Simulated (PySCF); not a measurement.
Gas-phase reaction: 6 F + 2 C2F5 + C4H8 (trans-2-butene) ⇌ 4 CH2FCF3

Energies from PySCF, thermal terms from the rigid-rotor harmonic-oscillator model, ideal gas at 1 bar. † marks an energy on the PBE0/def2-TZVP geometry and frequencies; other levels use their own. 6-31G* has spherical d functions here. Open shells (unrestricted): F (multiplicity 2), C2F5 (multiplicity 2); the rest are closed-shell singlets. Spin-orbit splitting is ignored; it lowers the true energy and changes the entropy of F. B3LYP is the form with VWN-RPA correlation. C2F5: computed as isolated molecules; such fragments, hydroxides, amides, oligomers or adducts are transient or little studied in the gas.

B3LYP/6-31G* gives ΔH°(298 K) = -2287 kJ.

Task: What do PBE/def2-TZVP†, ωB97X-V/def2-TZVP†, LDA/def2-TZVP† give?

Result: PBE/def2-TZVP†: -2372 kJ; ωB97X-V/def2-TZVP†: -2314 kJ; LDA/def2-TZVP†: -2878 kJ. For scale, ΔH°(298 K) is -2287 kJ at this level, -2315 kJ at ωB97M-V/def2-TZVP†, and runs from -2878 to -1460 kJ over the 18 levels computed († marks an energy on the PBE0/def2-TZVP geometry).
